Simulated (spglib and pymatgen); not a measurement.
Space group R-3, hexagonal axes (No. 148); a = b = 7.4763 Å, c = 7.2706 Å, α = β = 90.00°, γ = 120.00°

```tsv
atom	site	symmetry	x	y	z
Ba	3b	-3.	0.0000	0.0000	0.5000
Ir	3a	-3.	0.0000	0.0000	0.0000
F	18f	1	0.1394	0.2368	0.1650
```

### Question
Compute the powder pattern for Cu Kα radiation (λ = 1.54184 Å).

### Answer
Simulated powder pattern, Cu Kα, λ = 1.54184 Å (kinematic, ideal powder, no thermal factors, no anomalous dispersion; the 30 strongest lines at most, above 1 %, up to 2θ = 90°):

| 2θ (°) | I/Imax (%) | hkl |
|---|---|---|
| 18.35 | 11 | (1 0 -1 1) |
| 23.80 | 100 | (1 1 -2 0) |
| 28.15 | 63 | (0 1 -1 2) |
| 30.22 | 6.1 | (0 2 -2 1) |
| 37.19 | 25 | (2 0 -2 2) |
| 41.86 | 17 | (3 0 -3 0) |
| 44.56 | 2.0 | (1 1 -2 3)+(2 -1 -1 3) |
| 44.64 | 59 | (1 2 -3 2)+(3 -2 -1 2) |
| 48.72 | 17 | (2 2 -4 0) |
| 52.28 | 12 | (1 0 -1 4) |
| 52.49 | 2.3 | (4 -3 -1 1)+(1 3 -4 1) |
| 57.15 | 2.3 | (0 3 -3 3)+(3 0 -3 3) |
| 57.22 | 16 | (4 -1 -3 2)+(3 1 -4 2) |
| 58.21 | 7.5 | (0 2 -2 4) |
| 62.85 | 8.9 | (0 4 -4 2) |
| 63.78 | 20 | (3 -1 -2 4)+(2 1 -3 4) |
| 63.97 | 1.3 | (3 2 -5 1)+(5 -2 -3 1) |
| 66.14 | 14 | (4 1 -5 0)+(1 4 -5 0) |
| 68.20 | 9.9 | (2 3 -5 2)+(5 -3 -2 2) |
| 74.24 | 7.9 | (1 3 -4 4)+(4 -3 -1 4) |
| 76.44 | 6.3 | (3 3 -6 0) |
| 78.39 | 5.6 | (5 0 -5 2) |
| 79.02 | 2.1 | (0006) |
| 79.25 | 4.6 | (4 0 -4 4) |
| 83.33 | 6.8 | (6 -2 -4 2)+(4 2 -6 2) |
| 83.95 | 6.6 | (2 -1 -1 6)+(1 1 -2 6) |
| 84.17 | 5.8 | (5 -2 -3 4)+(3 2 -5 4) |
| 88.22 | 5.3 | (6 -5 -1 2)+(1 5 -6 2) |

Structure: Materials Project mp-13545, relaxed with DFT. Analysis: spglib and pymatgen, 0.01 Å.
